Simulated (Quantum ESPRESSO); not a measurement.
**Magnetic state of Pr3InO from several starts**

Aim: find out which collinear order of Pr3InO costs least.

Main program and level: Quantum ESPRESSO 7.5; PBE with U = 4.8 eV on Pr f (atomic projectors); plane waves with SSSP 1.3 efficiency PBE potentials, no spin-orbit coupling.

## (1) Set-up

It takes space group Pm-3m (No. 221, cubic). Conventional cell: a = 4.982 Å, b = 4.982 Å, c = 4.982 Å, α = 90.00°, β = 90.00°, γ = 90.00°. Nearest to Pr lie 2 O at 2.49 Å. In has 12 Pr at 3.52 Å nearest. O has 6 Pr at 2.49 Å nearest. Farther neighbours and most contacts between anions are not listed.

The cell comes from the Crystallography Open Database.

## (2) Run 1 (ferro +++)

The signs are those of the starting moments on the seeded atoms, the atoms that are given a moment.

Contents of pw.in:

```
&CONTROL
  calculation = 'scf'
  prefix = 'pwscf'
  outdir = './tmp'
  pseudo_dir = './pseudo'
  disk_io = 'nowf'
  tprnfor = .true.
  tstress = .true.
/
&SYSTEM
  ibrav = 0
  nat = 5
  ntyp = 3
  ecutwfc = 55
  ecutrho = 440
  nbnd = 42
  occupations = 'smearing'
  smearing = 'fd'
  degauss = 0.00734986
  nspin = 2
  starting_magnetization(1) = 0.1538
  starting_magnetization(2) = 0
  starting_magnetization(3) = 0
/
&ELECTRONS
  conv_thr = 1d-08
  electron_maxstep = 150
  mixing_beta = 0.3
/
ATOMIC_SPECIES
Pr    140.9077 Pr.paw.z_13.atompaw.wentzcovitch.v1.2.upf
In    114.8180 In.pbe-dn-rrkjus_psl.0.2.2.UPF
O      15.9990 O.pbe-n-kjpaw_psl.0.1.UPF
CELL_PARAMETERS angstrom
   4.9822000000    0.0000000000    0.0000000000
   0.0000000000    4.9822000000    0.0000000000
   0.0000000000    0.0000000000    4.9822000000
ATOMIC_POSITIONS crystal
Pr      0.0000000000    0.5000000000    0.5000000000
Pr      0.5000000000    0.0000000000    0.5000000000
Pr      0.5000000000    0.5000000000    0.0000000000
In      0.0000000000    0.0000000000    0.0000000000
O       0.5000000000    0.5000000000    0.5000000000
K_POINTS automatic
6 6 6 0 0 0
HUBBARD {atomic}
U Pr-4f 4.8000
```

On the command line:

```
$ OMP_NUM_THREADS=1 mpirun -n 4 pw.x -nk 4 -in pw.in > pw.out
```

The log of the run:

```text
Program PWSCF v.7.5 starts

     file Pr.paw.z_13.atompaw.wentzcovitch.v1.2.upf: wavefunction(s)  6S 0P 5D 0D 0F renormalized
     file In.pbe-dn-rrkjus_psl.0.2.2.UPF: wavefunction(s)  5S renormalized
     file O.pbe-n-kjpaw_psl.0.1.UPF: wavefunction(s)  2P renormalized
     Message from routine setup:
     using ibrav=0 with symmetry is DISCOURAGED, use correct ibrav instead

     K-points division:     npool     =       4
     Subspace diagonalization in iterative solution of the eigenvalue problem:

     G-vector sticks info
     --------------------
     sticks:   dense  smooth     PW     G-vecs:    dense   smooth      PW
     Sum        3125    1565    437               130195    45961    7123

     Using Slab Decomposition

     bravais-lattice index     =            0
     lattice parameter (alat)  =       9.4150  a.u.
     unit-cell volume          =     834.5648 (a.u.)^3
     number of atoms/cell      =            5
     number of atomic types    =            3
     number of electrons       =        58.00
     number of Kohn-Sham states=           42
     kinetic-energy cutoff     =      55.0000  Ry
     charge density cutoff     =     440.0000  Ry
     scf convergence threshold =      1.0E-08
     mixing beta               =       0.3000
     number of iterations used =            8  plain     mixing
     Exchange-correlation= SLA  PW   PBX  PBC
                           (   1   4   3   4   0   0   0)
     Hubbard projectors: atomic
     Hubbard parameters of DFT+U (Dudarev formulation) in eV:
     U(Pr-4f) =  4.8000

     Internal variables: lda_plus_u =T, lda_plus_u_kind = 0

     Internal variables: orbital_resolved =F, hub_pot_fix =F, apply_U = F

     celldm(1)=   9.414993  celldm(2)=   0.000000  celldm(3)=   0.000000
     celldm(4)=   0.000000  celldm(5)=   0.000000  celldm(6)=   0.000000

     crystal axes: (cart. coord. in units of alat)
               a(1) = (   1.000000   0.000000   0.000000 )
               a(2) = (   0.000000   1.000000   0.000000 )
               a(3) = (   0.000000   0.000000   1.000000 )

     reciprocal axes: (cart. coord. in units 2 pi/alat)
               b(1) = (  1.000000  0.000000  0.000000 )
               b(2) = (  0.000000  1.000000  0.000000 )
               b(3) = (  0.000000  0.000000  1.000000 )

     PseudoPot. # 1 for Pr read from file:
     Pr.paw.z_13.atompaw.wentzcovitch.v1.2.upf
     Pseudo is Projector augmented-wave + core cor, Zval = 13.0
     Generated using ATOMPAW code
     Shape of augmentation charge: BESSEL
     Using radial grid of 1103 points,  8 beta functions with:
                l(1) =   0
                l(2) =   0
                l(3) =   1
                l(4) =   1
                l(5) =   2
                l(6) =   2
                l(7) =   3
                l(8) =   3
     Q(r) pseudized with 0 coefficients

     PseudoPot. # 2 for In read from file:
     In.pbe-dn-rrkjus_psl.0.2.2.UPF
     Pseudo is Ultrasoft + core correction, Zval = 13.0
     Generated using "atomic" code by A. Dal Corso  v.5.0.99 svn rev. 10869
     Using radial grid of 1241 points,  6 beta functions with:
                l(1) =   0
                l(2) =   0
                l(3) =   1
                l(4) =   1
                l(5) =   2
                l(6) =   2
     Q(r) pseudized with 0 coefficients

     PseudoPot. # 3 for O  read from file:
     O.pbe-n-kjpaw_psl.0.1.UPF
     Pseudo is Projector augmented-wave + core cor, Zval =  6.0
     Generated using "atomic" code by A. Dal Corso  v.5.0.99 svn rev. 10869
     Shape of augmentation charge: BESSEL
     Using radial grid of 1095 points,  4 beta functions with:
                l(1) =   0
                l(2) =   0
                l(3) =   1
                l(4) =   1
     Q(r) pseudized with 0 coefficients

     atomic species   valence    mass     pseudopotential
     Pr               13.00   140.90770     Pr( 1.00)
     In               13.00   114.81800     In( 1.00)
     O                 6.00    15.99900     O ( 1.00)

     Starting magnetic structure
     atomic species   magnetization
     Pr              0.154
     In              0.000
     O               0.000

     48 Sym. Ops., with inversion, found

   Cartesian axes

     site n.     atom                  positions (alat units)
         1        Pr     tau(   1) = (   0.0000000   0.5000000   0.5000000  )
         2        Pr     tau(   2) = (   0.5000000   0.0000000   0.5000000  )
         3        Pr     tau(   3) = (   0.5000000   0.5000000   0.0000000  )
         4        In     tau(   4) = (   0.0000000   0.0000000   0.0000000  )
         5        O      tau(   5) = (   0.5000000   0.5000000   0.5000000  )

     number of k points=    20  Fermi-Dirac smearing, width (Ry)=  0.0073
                       cart. coord. in units 2pi/alat
        k(    1) = (   0.0000000   0.0000000   0.0000000), wk =   0.0046296
        k(    2) = (   0.0000000   0.0000000   0.1666667), wk =   0.0277778
        k(    3) = (   0.0000000   0.0000000   0.3333333), wk =   0.0277778
        k(    4) = (   0.0000000   0.0000000  -0.5000000), wk =   0.0138889
        k(    5) = (   0.0000000   0.1666667   0.1666667), wk =   0.0555556
        [... 15 further k-points ...]

     Dense  grid:   130195 G-vectors     FFT dimensions: (  64,  64,  64)

     Smooth grid:    45961 G-vectors     FFT dimensions: (  45,  45,  45)

     Generating pointlists ...
     new r_m :   0.2063 (alat units)  1.9418 (a.u.) for type    1
     new r_m :   0.2917 (alat units)  2.7462 (a.u.) for type    2
     new r_m :   0.2063 (alat units)  1.9418 (a.u.) for type    3

     Initial potential from superposition of free atoms

     starting charge      57.9740, renormalised to      58.0000

     STARTING HUBBARD OCCUPATIONS:

     =================== HUBBARD OCCUPATIONS ===================
     ------------------------ ATOM    1 ------------------------
     Tr[ns(  1)] (up, down, total) =   2.00000  0.00000  2.00000
     Atomic magnetic moment for atom   1 =   2.00000
     [... lines left out ...]
     ------------------------ ATOM    2 ------------------------
     Tr[ns(  2)] (up, down, total) =   2.00000  0.00000  2.00000
     Atomic magnetic moment for atom   2 =   2.00000
     [... lines left out ...]
     ------------------------ ATOM    3 ------------------------
     Tr[ns(  3)] (up, down, total) =   2.00000  0.00000  2.00000
     Atomic magnetic moment for atom   3 =   2.00000
     [... lines left out ...]
     Number of occupied Hubbard levels =    6.0000

     Atomic wfc used for Hubbard projectors are NOT orthogonalized

     Starting wfcs are  109 randomized atomic wfcs
     Checking if some PAW data can be deallocated...

     Self-consistent Calculation

     iteration #  1     ecut=    55.00 Ry     beta= 0.30
     Davidson diagonalization with overlap
     ethr =  1.00E-02,  avg # of iterations =  1.2

     =================== HUBBARD OCCUPATIONS ===================
     ------------------------ ATOM    1 ------------------------
     Tr[ns(  1)] (up, down, total) =   1.54367  0.05194  1.59561
     Atomic magnetic moment for atom   1 =   1.49173
     [... lines left out ...]
     ------------------------ ATOM    2 ------------------------
     Tr[ns(  2)] (up, down, total) =   1.54367  0.05194  1.59561
     Atomic magnetic moment for atom   2 =   1.49173
     [... lines left out ...]
     ------------------------ ATOM    3 ------------------------
     Tr[ns(  3)] (up, down, total) =   1.54367  0.05194  1.59561
     Atomic magnetic moment for atom   3 =   1.49173
     [... lines left out ...]
     Number of occupied Hubbard levels =    4.7868

     total energy              =   -1710.63719368 Ry
     estimated scf accuracy    <       1.12815187 Ry

     total magnetization       =     5.92 Bohr mag/cell
     absolute magnetization    =     5.97 Bohr mag/cell

     iteration #  2     ecut=    55.00 Ry     beta= 0.30
     Davidson diagonalization with overlap
     ethr =  1.95E-03,  avg # of iterations =  4.5

     total energy              =   -1710.78800054 Ry
     estimated scf accuracy    <       4.14117479 Ry

     total magnetization       =    11.77 Bohr mag/cell
     absolute magnetization    =    11.95 Bohr mag/cell

     iteration #  3     ecut=    55.00 Ry     beta= 0.30
     Davidson diagonalization with overlap
     ethr =  1.95E-03,  avg # of iterations =  1.9

     total energy              =   -1711.14988359 Ry
     estimated scf accuracy    <       0.28032650 Ry

     total magnetization       =     7.04 Bohr mag/cell
     absolute magnetization    =     7.43 Bohr mag/cell

     [... further iterations left out ...]

     iteration # 82     ecut=    55.00 Ry     beta= 0.30
     Davidson diagonalization with overlap
     ethr =  5.75E-10,  avg # of iterations =  7.9

     total energy              =   -1711.38109940 Ry
     estimated scf accuracy    <       0.00000009 Ry

     total magnetization       =     7.02 Bohr mag/cell
     absolute magnetization    =     7.23 Bohr mag/cell

     iteration # 83     ecut=    55.00 Ry     beta= 0.30
     Davidson diagonalization with overlap
     ethr =  1.50E-10,  avg # of iterations =  8.3

     total energy              =   -1711.38109937 Ry
     estimated scf accuracy    <       0.00000012 Ry

     total magnetization       =     7.02 Bohr mag/cell
     absolute magnetization    =     7.23 Bohr mag/cell

     iteration # 84     ecut=    55.00 Ry     beta= 0.30
     Davidson diagonalization with overlap
     ethr =  1.50E-10,  avg # of iterations =  8.2

     total energy              =   -1711.38109939 Ry
     estimated scf accuracy    <       0.00000002 Ry

     total magnetization       =     7.02 Bohr mag/cell
     absolute magnetization    =     7.23 Bohr mag/cell

     iteration # 85     ecut=    55.00 Ry     beta= 0.30
     Davidson diagonalization with overlap
     ethr =  3.34E-11,  avg # of iterations =  9.1

     Magnetic moment per site  (integrated on atomic sphere of radius R)
     atom   1 (R=0.206)  charge=  8.9176  magn=  2.0312
     atom   2 (R=0.206)  charge=  8.9176  magn=  2.0312
     atom   3 (R=0.206)  charge=  8.9176  magn=  2.0312
     atom   4 (R=0.292)  charge= 12.3597  magn= -0.0573
     atom   5 (R=0.206)  charge=  6.4783  magn= -0.0277

     End of self-consistent calculation

     =================== HUBBARD OCCUPATIONS ===================
     ------------------------ ATOM    1 ------------------------
     Tr[ns(  1)] (up, down, total) =   2.14911  0.04626  2.19538
     Atomic magnetic moment for atom   1 =   2.10285
     [... lines left out ...]
     ------------------------ ATOM    2 ------------------------
     Tr[ns(  2)] (up, down, total) =   2.14911  0.04626  2.19538
     Atomic magnetic moment for atom   2 =   2.10285
     [... lines left out ...]
     ------------------------ ATOM    3 ------------------------
     Tr[ns(  3)] (up, down, total) =   2.14911  0.04626  2.19538
     Atomic magnetic moment for atom   3 =   2.10285
     [... lines left out ...]
     Number of occupied Hubbard levels =    6.5861

     [... lines left out ...]
     the Fermi energy is    12.8018 ev

!    total energy              =   -1711.38109957 Ry
     estimated scf accuracy    <          4.5E-09 Ry
     smearing contrib. (-TS)   =      -0.04320286 Ry
     internal energy E=F+TS    =   -1711.33789672 Ry

     The total energy is F=E-TS. E is the sum of the following terms:
     one-electron contribution =     -85.69473860 Ry
     hartree contribution      =      91.46207997 Ry
     xc contribution           =     -91.58377139 Ry
     ewald contribution        =    -358.09985446 Ry
     Hubbard energy            =       0.47092110 Ry
     one-center paw contrib.   =   -1267.89253335 Ry

     total magnetization       =     7.02 Bohr mag/cell
     absolute magnetization    =     7.23 Bohr mag/cell

     convergence has been achieved in  85 iterations

     Forces acting on atoms (cartesian axes, Ry/au):

     atom    1 type  1   force =     0.00000000    0.00000000    0.00000000
     atom    2 type  1   force =     0.00000000    0.00000000    0.00000000
     atom    3 type  1   force =     0.00000000    0.00000000    0.00000000
     atom    4 type  2   force =     0.00000000    0.00000000    0.00000000
     atom    5 type  3   force =     0.00000000    0.00000000    0.00000000

     Total force =     0.000000     Total SCF correction =     0.000000

     Computing stress (Cartesian axis) and pressure

          total   stress  (Ry/bohr**3)                   (kbar)     P=       16.67
   0.00011332   0.00000000   0.00000000           16.67        0.00        0.00
   0.00000000   0.00011332   0.00000000            0.00       16.67        0.00
   0.00000000   0.00000000   0.00011332            0.00        0.00       16.67

=------------------------------------------------------------------------------=
   JOB DONE.
=------------------------------------------------------------------------------=
```

It took 15 min on 4 MPI ranks of Arm Neoverse V1, shared host; peak memory 1.9 GiB.

Spin moment in the atom's sphere by atom:

```csv
atom,spin moment in the atom's sphere (μB)
Pr1,2.03
Pr2,2.03
Pr3,2.03
In4,-0.06
O5,-0.03
```

Read from the output:

* smearing term TS: 0.5878 eV
* pressure: 1.667 GPa
* magnetization: 7.02 μB
* absolute magnetization: 7.232 μB
* final state: ferromagnetic

(Continued in part 2 of 2.)

[Logs and program files are shortened in this print: banners, set-up blocks, solver, clock and traceback lines can be left out without a mark of their own.]

[Logs are printed without paths, hosts, clocks, repeated set-up lines and the standing remarks that a program may print on its own settings, such as how far it seeks lower states.]

[Hosts, paths, dates, database ids (printed as entryN), source tags and the programs' standing remarks are cut or masked in the printed files.]

[Where a cell is said to come from a database of computed structures, the database is the Materials Project.]
